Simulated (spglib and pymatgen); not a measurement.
# PmSi3 in P6₃/mmc

```cif
data_Pm2Si6
_chemical_formula_sum 'Pm2 Si6'
_space_group_name_H-M_alt 'P63/mmc'
_space_group_IT_number 194
_space_group_name_Hall '-P 6c 2c'
_cell_length_a 6.12914
_cell_length_b 6.12914
_cell_length_c 4.65379
_cell_angle_alpha 90.000
_cell_angle_beta 90.000
_cell_angle_gamma 120.000
loop_
_atom_site_label
_atom_site_type_symbol
_atom_site_symmetry_multiplicity
_atom_site_Wyckoff_symbol
_atom_site_fract_x
_atom_site_fract_y
_atom_site_fract_z
_atom_site_occupancy
Pm1 Pm 2 d 0.66667 0.33333 0.25000 1
Si1 Si 6 h 0.13447 0.26894 0.25000 1
```

Question: Do the factor-group analysis of the Γ-point phonons.

Answer: Point group 6/mmm, 8 atoms in the primitive cell, 24 modes. Γ = A1g + A2g + 2B1g + E1g + 3E2g + 2A2u + B1u + B2u + 3E1u + E2u. Acoustic: A2u + E1u. IR active: A2u + 2E1u. Raman active: A1g + E1g + 3E2g. Silent: A2g + 2B1g + B1u + B2u + E2u. (Labels as in phonopy's character tables, standard setting.)

Coordinates from mp-865464 of the Materials Project (computed, not measured). By spglib and pymatgen, symprec 0.01 Å.
